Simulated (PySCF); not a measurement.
Gas-phase reaction: 2 SnS + 4 H2S = 2 SnH4 + 3 S2

Energies from PySCF, thermal terms from the rigid-rotor harmonic-oscillator model, ideal gas at 1 bar. † marks an energy on the PBE0/def2-TZVP geometry and frequencies; other levels use their own. MP2 freezes the core. Open shells (unrestricted): S2 (multiplicity 3); the rest are closed-shell singlets. B3LYP is the form with VWN-RPA correlation. Sn: scalar-relativistic def2 core potential, no spin-orbit coupling. MP2 isn't extrapolated to the basis-set limit.

```json
[
 {"level": "B3LYP/def2-TZVP†", "ΔH°(298 K), kJ": "513"},
 {"level": "MP2/def2-SVP†", "ΔH°(298 K), kJ": "544"},
 {"level": "MP2/def2-TZVPP†", "ΔH°(298 K), kJ": "?"},
 {"level": "PBE/def2-SVP", "ΔH°(298 K), kJ": "?"},
 {"level": "PBE/def2-TZVP†", "ΔH°(298 K), kJ": "?"},
 {"level": "PBE0/def2-TZVP", "ΔH°(298 K), kJ": "485"},
 {"level": "ωB97X-V/def2-TZVP†", "ΔH°(298 K), kJ": "485"}
]
```

### Question
Complete the blanks.

### Answer

- MP2/def2-TZVPP†, ΔH°(298 K), kJ: 580
- PBE/def2-SVP, ΔH°(298 K), kJ: 508
- PBE/def2-TZVP†, ΔH°(298 K), kJ: 496
